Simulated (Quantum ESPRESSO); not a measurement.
Input and output of a self-consistent single point for the (110) slab of Ta (cut from a parent of space group no. 229; 3 atoms in the cell) (Quantum ESPRESSO).

Method: PBE, GBRV 1.5 ultrasoft (PBE) pseudopotentials (plane waves; Quantum ESPRESSO).

```xyz
3
Lattice="2.8722 0.0000 0.0000 -3.8296 2.7079 0.0000 0.0000 0.0000 18.6902" Properties=species:S:1:pos:R:3 pbc="T T T"
Ta     0.0000     0.0000     7.0000
Ta     0.9574     1.3540     9.3451
Ta    -0.9574     2.7079    11.6902
```

Reference input (self-consistent single point, DFT, PBE, plane waves, GBRV 1.5 ultrasoft (PBE) pseudopotentials): ecutwfc = 40 Ry; ecutrho = 320 Ry; occupations = smearing; smearing = gaussian; degauss = 0.0073499 Ry; potentials = {Ta: ta_pbe_v1.uspp.F.UPF}; K_POINTS = automatic 9 9 1 0 0 0; conv_thr = 1e-11 Ry; mixing_beta = 0.3. This run's input differs from it in these lines:

```diff
@@ -13,4 +13,4 @@
   ntyp = 1
-  ecutwfc = 40
-  ecutrho = 320
+  ecutwfc = 28
+  ecutrho = 224
   occupations = 'smearing'
```

Log, with long lists cut:

```
     Self-consistent Calculation

     iteration #  1     ecut=    28.00 Ry     beta= 0.30

     negative rho (up, down):  2.814E-01 0.000E+00

     total energy              =    -424.92034555 Ry
     estimated scf accuracy    <       1.42458335 Ry

     iteration #  2     ecut=    28.00 Ry     beta= 0.30

     negative rho (up, down):  2.812E-01 0.000E+00

     total energy              =    -424.68393329 Ry
     estimated scf accuracy    <      12.84155465 Ry

     iteration #  3     ecut=    28.00 Ry     beta= 0.30

     negative rho (up, down):  2.806E-01 0.000E+00

     total energy              =    -425.41753370 Ry
     estimated scf accuracy    <       0.05506100 Ry

   [... 12 blocks of this kind left out ...]

     iteration # 16     ecut=    28.00 Ry     beta= 0.30

     negative rho (up, down):  2.813E-01 0.000E+00

     total energy              =    -425.44406603 Ry
     estimated scf accuracy    <          2.3E-10 Ry

     iteration # 17     ecut=    28.00 Ry     beta= 0.30

     negative rho (up, down):  2.813E-01 0.000E+00
     End of self-consistent calculation

     the Fermi energy is     4.1741 ev

!    total energy              =    -425.44406603 Ry
     estimated scf accuracy    <          8.1E-12 Ry
     smearing contrib. (-TS)   =      -0.00178628 Ry
     internal energy E=F+TS    =    -425.44227974 Ry

     convergence has been achieved in  17 iterations

     negative rho (up, down):  2.813E-01 0.000E+00

     Forces acting on atoms (cartesian axes, Ry/au):

     atom    1 type  1   force =     0.00000000    0.00000000    0.01791514
     atom    2 type  1   force =     0.00000000    0.00000000    0.00000000
     atom    3 type  1   force =     0.00000000    0.00000000   -0.01791514

     Total force =     0.025336     Total SCF correction =     0.000003

     negative rho (up, down):  2.813E-01 0.000E+00
          total   stress  (Ry/bohr**3)                   (kbar)     P=      -42.52
  -0.00034619  -0.00000142   0.00000000          -50.93       -0.21        0.00
  -0.00000142  -0.00034719   0.00000000           -0.21      -51.07        0.00
   0.00000000   0.00000000  -0.00017378            0.00        0.00      -25.56

   JOB DONE.
```

The run converged in 17 iterations. Against the reference run the free energy goes up by 91.6 meV/atom and the largest force stays at 0.461 eV/Å.

The starting cell has typed, rounded lattice constants, without a prior relaxation at this level. The slab is cut from that crystal, and its faces are unrelaxed. Its lattice was rescaled by up to half a per cent. Spin polarisation is off.

Cost on one core of a shared machine: roughly 2 min.
